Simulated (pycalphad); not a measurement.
Computed with pycalphad from the COST 507 light-alloy database (1999), at 1 atm. These are 1990s assessments: newer ones move some temperatures and phases. Amounts are mole fractions of atoms.

### Question
Give the equilibrium state of Al-61.1Sn (at.%) at 640 K.

### Answer
```
T = 640.00 K, P = 101325 Pa, N = 1 mol of atoms
G = -32489 J/mol, H = 15258 J/mol, S = 74.60 J/(mol K)  (SER reference)
chemical potentials (J/mol): Al -21891, Sn -39236
phase             fraction      x(Al)      x(Sn)
LIQUID              0.6688     0.0866     0.9134
FCC_A1              0.3312     0.9996   0.000355
```

### Question
Give the equilibrium state of Al-61.1Sn (at.%) at 360 K.

### Answer
BCT_A5, fraction 0.612, with 99.90 Sn at.%; FCC_A1, fraction 0.388, with <0.01 Sn at.%.

FCC_A1 is fcc; BCT_A5 is bct (Sn).
